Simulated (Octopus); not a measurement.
Octopus 16.4 input:

```
CalculationMode = gs
UnitsOutput = eV_Angstrom
PseudopotentialSet = hgh_lda
XCFunctional = lda_x + lda_c_pw
Radius = 4.5*angstrom
Spacing = 0.16*angstrom
MaximumIter = 6
%Species
 "Ga" | species_pseudo | set | pseudodojo_lda
 "H" | species_pseudo | set | standard
 "F" | species_pseudo | set | pseudodojo_lda
%
%Coordinates
 "Ga" | 0.3986*angstrom | -0.0002*angstrom | 1.5052*angstrom
 "Ga" | -0.3986*angstrom | -0.0002*angstrom | -1.5052*angstrom
 "H" | -1.8634*angstrom | -0.0016*angstrom | -1.7649*angstrom
 "F" | -0.8991*angstrom | 0.0017*angstrom | 2.6432*angstrom
 "F" | -0.0019*angstrom | 1.2327*angstrom | -0.0002*angstrom
 "H" | 1.8634*angstrom | -0.0016*angstrom | 1.7649*angstrom
 "F" | -0.0019*angstrom | -1.2327*angstrom | -0.0002*angstrom
 "F" | 0.8991*angstrom | 0.0017*angstrom | -2.6432*angstrom
%
```

End of the output:

```
     20      -10.796564    2.000000   ( 2.6E-03)
     21      -10.262403    2.000000   ( 9.2E-04)
     22      -10.092766    2.000000   ( 5.4E-03)
     23      -10.082383    2.000000   ( 2.1E-03)
     24       -9.685351    2.000000   ( 3.8E-03)
     25       -9.672915    2.000000   ( 1.3E-03)
     26       -9.547162    2.000000   ( 1.2E-03)
     27       -9.254547    2.000000   ( 1.9E-03)
     28       -8.912656    2.000000   ( 1.8E-03)

**********************************************************************

Info: Number of matrix-vector products:       2356

Octopus emitted 5 warnings.

** Warning:
**   Inconsistent XC functional detected between species

** Warning:
**   Unknown XC functional for species 'F'

** Warning:
**   Unable to read wavefunctions. Starting from scratch!

** Warning:
**   Some of the states are not fully converged!

** Warning:
**   SCF *not* converged after 6 iterations.
```

Cause and fix: MaximumIter stops the SCF loop before ConvRelDens is met. Raise it. That run converges in 14 iterations to -6869.504 eV.
